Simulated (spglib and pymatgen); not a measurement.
```cif
data_C2Al2Nb3Ti
_chemical_formula_sum 'Ti1 Al2 Nb3 C2'
_space_group_name_H-M_alt 'P3m1'
_space_group_IT_number 156
_space_group_name_Hall 'P 3 -2"'
_cell_length_a 3.11811
_cell_length_b 3.11811
_cell_length_c 13.86074
_cell_angle_alpha 90.000
_cell_angle_beta 90.000
_cell_angle_gamma 120.000
loop_
_atom_site_label
_atom_site_type_symbol
_atom_site_symmetry_multiplicity
_atom_site_Wyckoff_symbol
_atom_site_fract_x
_atom_site_fract_y
_atom_site_fract_z
_atom_site_occupancy
Ti1 Ti 1 a 0.00000 0.00000 0.41481 1
Al1 Al 1 a 0.00000 0.00000 0.74975 1
Al2 Al 1 c 0.66667 0.33333 0.25156 1
Nb1 Nb 1 c 0.66667 0.33333 0.58789 1
Nb2 Nb 1 c 0.66667 0.33333 0.91051 1
Nb3 Nb 1 a 0.00000 0.00000 0.08966 1
C1 C 1 b 0.33333 0.66667 0.49566 1
C2 C 1 b 0.33333 0.66667 0.00015 1
```

Problem. How many optical modes are there at Γ, of which symmetry, and which show in IR and Raman spectra?

Solution. Point group 3m, 8 atoms in the primitive cell, 24 modes. Γ = 8A1 + 8E. Acoustic: A1 + E. IR active: 7A1 + 7E. Raman active: 7A1 + 7E. Silent: none. (Labels as in phonopy's character tables, standard setting.)

Problem. Which tensor components does the point group allow?

Solution. 
| Quantity | Result |
|---|---|
| Point group | 3m |
| Centre of inversion | no |
| Chiral (Sohncke) group | no |
| Spontaneous polarisation | allowed, components z |
| Dielectric tensor | 2 independent; non-zero ε11, ε22, ε33 |
| Piezoelectric tensor | 4 independent; non-zero d15, d16, d21, d22, d24, d31, d32, d33 |
| Elastic tensor | 6 independent; non-zero C11, C12, C13, C14, C22, C23, C24, C33, C44, C55, C56, C66 |

(Cartesian frame: a along x, b in the xy plane; Voigt indices.)

Structure: Materials Project mp-1216715, relaxed with DFT. Analysis: spglib and pymatgen, 0.01 Å.
